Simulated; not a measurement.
Output of an unnamed-code run (abridged):

```
WARN dft: RAYON_NUM_THREADS=1 ignored (pool sized by the plan → 1); use --threads N
Pseudopotentials: kind: paw
Pseudopotential: Mn, paw, valence charge 15
Pseudopotential: Ir, paw, valence charge 17
Pseudopotential: O, paw, valence charge 6
Crystal: 10 atoms, lattice volume = 120.919 Å³
Basis set: ecut = 420 eV, 2349 PW (Γ), exchange–correlation on 80×80×80 points (8 copies of the dense FFT grid, shifted against one another)
Bands: 65, of which v1, the nominal top of the filled ones, is band 50 counted from 1 (49 counted from 0)
Symmetry: 6 space group operations
Space group: R3c (ITA 161), of the structure as read, at distance tolerance 4.9e-5 Å
Magnetic group: BNS 161.69 (UNI 1299), of the structure as read, at distance tolerance 4.9e-5 Å
k-points: 13 of 64 (time reversal used)
Initial density: superposition of atomic densities (chi_scale 0.1, normalization cell, long waves kept (reshape's long-wave potential 0.02 eV rms))
Starting moments: Σ|m| = 8 μB on 2 of 10 sites
Initial wavefunctions: pseudopotential atomic-orbital guess
Eigensolver: davidson
Functional: x = pbe(κ = 0.804, μ = 0.2195149727645171), c = pbe(β = 0.06672455060314922)
SCF iter   1: F=—  HF=-35068.542029 eV  |F-HF|=—  |Δ(HF+E_count)|=         —  Δρ=1.19e-1 (↑1.19e-1 ↓8.60e-2)  dr2=5.27e1  dr2_m=5.21e-1  M=7.832 μB ∫|m|=8.394 μB  β_m=0.30  ethr=3.10e-3  ⟨swp⟩=5.3  Hψ=5203  notcnv=0  defer=30
Mixer restart at iter 1: flushing history
all-band conjugate gradients solve this SCF's bands
preconditioner: auto → Kerker (q_TF=auto, 2.643 Å⁻¹)
spin=Collinear: Kerker preconditioning applied to the charge; magnetization (m = ρ↑ − ρ↓) channel mixes plain (no charge-response kernel on spin).
SCF iter   2: F=—  HF=-35067.028446 eV  |F-HF|=—  |Δ(HF+E_count)|=    1.51e0  Δρ=6.09e-2 (↑6.09e-2 ↓3.17e-2)  dr2=6.39e0  dr2_m=1.16e0  M=8.545 μB ∫|m|=9.617 μB  β_m=0.36  ethr=3.10e-3  ⟨swp⟩=3.0  Hψ=3588  notcnv=0  defer=119
   [... lines left out ...]
SCF iter  13: F=—  HF=-35065.947268 eV  |F-HF|=—  |Δ(HF+E_count)|=   2.90e-6  S|Δr|=    0.00e0  Δρ=7.96e-5 (↑7.96e-5 ↓3.42e-5)  dr2=1.51e-5  dr2_m=7.82e-7  M=7.992 μB ∫|m|=10.504 μB  β_m=0.97  ethr=9.48e-9  ⟨swp⟩=2.0  Hψ=2766  notcnv=0  defer=125
SCF iter  14: F=—  HF=-35065.947266 eV  |F-HF|=—  |Δ(HF+E_count)|=   2.40e-6  S|Δr|=    0.00e0  Δρ=8.36e-6 (↑8.36e-6 ↓6.01e-6)  dr2=3.20e-7  dr2_m=6.29e-9  M=7.992 μB ∫|m|=10.504 μB  β_m=0.98  ethr=9.48e-9  ⟨swp⟩=2.1  Hψ=2485  notcnv=0  defer=125
SCF iter  15: F=—  HF=-35065.947266 eV  |F-HF|=—  |Δ(HF+E_count)|=   9.29e-8  S|Δr|=    0.00e0  Δρ=1.12e-5 (↑1.12e-5 ↓8.16e-6)  dr2=3.70e-7  dr2_m=9.00e-9  M=7.992 μB ∫|m|=10.504 μB  β_m=0.98  ethr=1.00e-10  ⟨swp⟩=10.9  Hψ=7564  notcnv=0
SCF iter  16: F=-35065.947266 eV  HF=-35065.947266 eV  |F-HF|=2.39e-9  |Δ(HF+E_count)|=   5.29e-8  S|Δr|=    0.00e0  Δρ=2.29e-6 (↑2.29e-6 ↓2.19e-6)  dr2=3.53e-8  dr2_m=2.72e-10  M=7.992 μB ∫|m|=10.504 μB  ethr=1.00e-10  ⟨swp⟩=2.2  Hψ=5630  notcnv=0
SCF 1 converged in 16 iterations: F = -35065.947266 eV  dr2 = 3.53e-8
Stability not checked (fill_not_monotonic)
SCF converged after 16 iterations
Magnetization: 7.9924 μB (53.9962 up, 46.0038 down)
Absolute magnetization: 10.5129 μB (∫|ρ↑−ρ↓|, with the PAW one-centre terms)
Spin contamination: 1.5515 ħ² per cell (⟨S²⟩ above its minimum at these occupations)
Per-site moments (μB) at R_I (Å): [(4.045280424508322, 0.8966579288314812), (4.045280424508324, 0.8966579288314812), (-0.33675897914582253, 0.811582247618827), (-0.33675897914582226, 0.8115822476188268), (-0.038492994946742576, 0.8115822476188271), [...]
Free energy (F): -35065.947266 eV
Harris-Foulkes:  -35065.947266 eV  (|F-HF|=2.39e-9)
Internal energy: -35065.946797 eV  (E = F + TS)
E sigma→0 (E₀):  -35065.947110 eV
Entropy (-TS):   -0.000469 eV (-0.047 meV/atom)
Fermi energy:    11.697486 eV
--- Per-component energies (eV) ---
  E_band       = -1127.025461
  E_kinetic    = 2872.329580
  E_local      = -9533.390880  (includes V_loc(G=0)·N_el)
  E_nonlocal   = 942.671371
  E_hartree    = 3659.818422
  E_xc         = -1188.821222
  E_vxc        = -1432.968316  (∫ρ·V_xc dr)
  E_paw        = -22008.354205  (= ΣΔE_a)
  E_vpaw       = -1295.312851  (= ΣTr[D̂ρ^β])
  E_aug_tail   = 0.014676  (compensation charges beyond the density's cutoff)
  E_ewald      = -9810.214539
  E_smearing   = -0.000469  (= −TS)
  E_closure    = 0.000000  (closes the sum)
  Σ components = -35065.947266   (vs F -35065.947266, Δ=0.00e0)
--- Forces (eV/Å), atoms counted from 1 ---
  atom   1  Mn    -0.00000000    -0.00000001     0.30732410
  atom   2  Mn     0.00000000    -0.00000001     0.30732410
  atom   3  Ir    -0.00000000     0.00000008    -2.27956684
  atom   4  Ir     0.00000000     0.00000008    -2.27956684
  atom   5  O     -0.40144799    -1.39608915     0.65743906
  atom   6  O      1.40977264     0.35038038     0.65743912
  atom   7  O     -1.00832465     1.04570870     0.65743915
   [... lines left out ...]
--- Stress (GPa, compression-positive) ---
      -10.397523       0.000000      -0.000000
        0.000000     -10.397523       0.000000
        0.000000       0.000000     -12.028603
  P = ⅓ Tr σ = -10.9412 GPa (-109.412 kbar)
  The stress holds the Pulay correction. Without it, at fixed plane waves, as pw.x and ABINIT print it: P = -11.5742 GPa
--- Band table (eV; the first three rows and the last of 26) ---
  k-point 0 ↑: bands = ["-81.2092", "-81.2091", "-69.6779", "-69.6778", "-38.4765", "-38.4747", "-38.4027", "-38.4027", "-38.4016", "-38.4016", "-38.0556", "-38.0556", "-38.0471", "-38.0471", "-38.0298", "-38.0205", "-7.9609", "-6.9492", "-6.9492", [...]
  k-point 1 ↑: bands = ["-81.2092", "-81.2091", "-69.6779", "-69.6778", "-38.4762", "-38.4749", "-38.4027", "-38.4026", "-38.4018", "-38.4014", "-38.0543", "-38.0542", "-38.0488", "-38.0483", "-38.0284", "-38.0219", "-7.7686", "-6.9251", "-6.9042", [...]
  k-point 2 ↑: bands = ["-81.2091", "-81.2091", "-69.6778", "-69.6778", "-38.4756", "-38.4756", "-38.4023", "-38.4023", "-38.4020", "-38.4020", "-38.0516", "-38.0516", "-38.0512", "-38.0512", "-38.0251", "-38.0251", "-7.2946", "-7.2946", "-6.8114", [...]
  k-point 12 ↓: bands = ["-81.4628", "-81.4628", "-64.8466", "-64.8466", "-38.3947", "-38.3947", "-38.3381", "-38.3381", "-38.3381", "-38.3381", "-33.7201", "-33.7201", "-33.6729", "-33.6729", "-33.6729", "-33.6729", "-7.3872", "-7.3872", "-6.8233", [...]
```

The structure:

```
CELL_PARAMETERS angstrom
      2.70654     1.56262     4.76516
     -2.70654     1.56262     4.76516
      0.00000    -3.12524     4.76516
ATOMIC_POSITIONS crystal
  Mn 0.28750 0.28750 0.28750
  Mn 0.78750 0.78750 0.78750
  Ir 0.01280 0.01280 0.01280
  Ir 0.51280 0.51280 0.51280
  O  0.74643 0.14093 0.36263
  O  0.36263 0.74643 0.14093
  O  0.14093 0.36263 0.74643
  O  0.86263 0.64093 0.24643
  O  0.24643 0.86263 0.64093
  O  0.64093 0.24643 0.86263
```
Moments meant for the start (each program seeds them in its own way; μB, in the order of the atoms Mn Mn Ir Ir O O O O O O): 4.0 4.0 0.0 0.0 0.0 0.0 0.0 0.0 0.0 0.0.

Write an input that gives this output.

Other spellings and defaults could give the same log, and not every line can be read from it. The input that was run (DFT, PBE, plane waves, default PAW files):

Input for the unnamed code:
```yaml
crystal:
  lattice:
    - [2.70653600, 1.56261900, 4.76515600]
    - [-2.70653600, 1.56261900, 4.76515600]
    - [0.00000000, -3.12523900, 4.76515600]
  atoms:
    - { symbol: Mn, position: [0.28750000, 0.28750000, 0.28750000], spin: 4.0 }
    - { symbol: Mn, position: [0.78750000, 0.78750000, 0.78750000], spin: 4.0 }
    - { symbol: Ir, position: [0.01280000, 0.01280000, 0.01280000] }
    - { symbol: Ir, position: [0.51280000, 0.51280000, 0.51280000] }
    - { symbol: O, position: [0.74643000, 0.14093000, 0.36263000] }
    - { symbol: O, position: [0.36263000, 0.74643000, 0.14093000] }
    - { symbol: O, position: [0.14093000, 0.36263000, 0.74643000] }
    - { symbol: O, position: [0.86263000, 0.64093000, 0.24643000] }
    - { symbol: O, position: [0.24643000, 0.86263000, 0.64093000] }
    - { symbol: O, position: [0.64093000, 0.24643000, 0.86263000] }
basis:
  ecutwfc: 420.0
kpoints:
  mp_grid:
    grid: [4, 4, 4]
hamiltonian:
  xc: pbe
  pseudopotentials:
    kind: paw
magnetization:
  spin_polarized: true
scf:
  occupations:
    method: cold
    width: 0.1
output:
  forces: true
  eigenvalues: true
  stress: true
```

The starting cell was generated: these elements placed on a structure prototype, without a prior relaxation; it need not be a known phase or ordering of this composition. Spin-orbit coupling is off. The magnetic order is the one reached from the typed start; others were not searched systematically. With a pressure of about -11 GPa the cell is away from its equilibrium volume at this level. Forces in this geometry exceed 1 eV/Å. The unnamed code's pressure includes its estimate of the finite-basis (Pulay) stress. Without the estimate this run gives -11.57 GPa.

The unnamed code is a first-principles code.
